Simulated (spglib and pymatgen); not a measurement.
```cif
data_H12K4O20S2Te2
_chemical_formula_sum 'K4 Te2 H12 S2 O20'
_space_group_name_H-M_alt 'P-1'
_space_group_IT_number 2
_space_group_name_Hall '-P 1'
_cell_length_a 6.36272
_cell_length_b 6.69933
_cell_length_c 13.41224
_cell_angle_alpha 102.307
_cell_angle_beta 90.511
_cell_angle_gamma 117.119
loop_
_atom_site_label
_atom_site_type_symbol
_atom_site_symmetry_multiplicity
_atom_site_Wyckoff_symbol
_atom_site_fract_x
_atom_site_fract_y
_atom_site_fract_z
_atom_site_occupancy
K1 K 2 i 0.57720 0.22720 0.34850 1
K2 K 2 i 0.19600 0.26090 0.84960 1
Te1 Te 1 b 0.00000 0.00000 0.50000 1
Te2 Te 1 d 0.50000 0.00000 0.00000 1
H1 H 2 i 0.13550 0.70570 0.42910 1
H2 H 2 i 0.28790 0.15440 0.12270 1
H3 H 2 i 0.28580 0.64700 0.06720 1
H4 H 2 i 0.38610 0.25620 0.60740 1
H5 H 2 i 0.07350 0.19050 0.35570 1
H6 H 2 i 0.84700 0.26300 0.13430 1
S1 S 2 i 0.25180 0.53120 0.25130 1
O1 O 2 i 0.17620 0.82530 0.49480 1
O2 O 2 i 0.06190 0.03870 0.36020 1
O3 O 2 i 0.29140 0.28690 0.55800 1
O4 O 2 i 0.36120 0.37570 0.21840 1
O5 O 2 i 0.55280 0.23170 0.70430 1
O6 O 2 i 0.08880 0.44880 0.33030 1
O7 O 2 i 0.69900 0.11640 0.13330 1
O8 O 2 i 0.23510 0.00380 0.06980 1
O9 O 2 i 0.39220 0.68190 0.01170 1
O10 O 2 i 0.10970 0.53010 0.16100 1
```

### Question
Do the factor-group analysis of the Γ-point phonons.

### Answer
Point group -1, 40 atoms in the primitive cell, 120 modes. Γ = 57Ag + 63Au. Acoustic: 3Au. IR active: 60Au. Raman active: 57Ag. Silent: none. (Labels as in phonopy's character tables, standard setting.)

Structure: Materials Project mp-1211923, relaxed with DFT. Worked out with spglib and pymatgen to 0.01 Å.
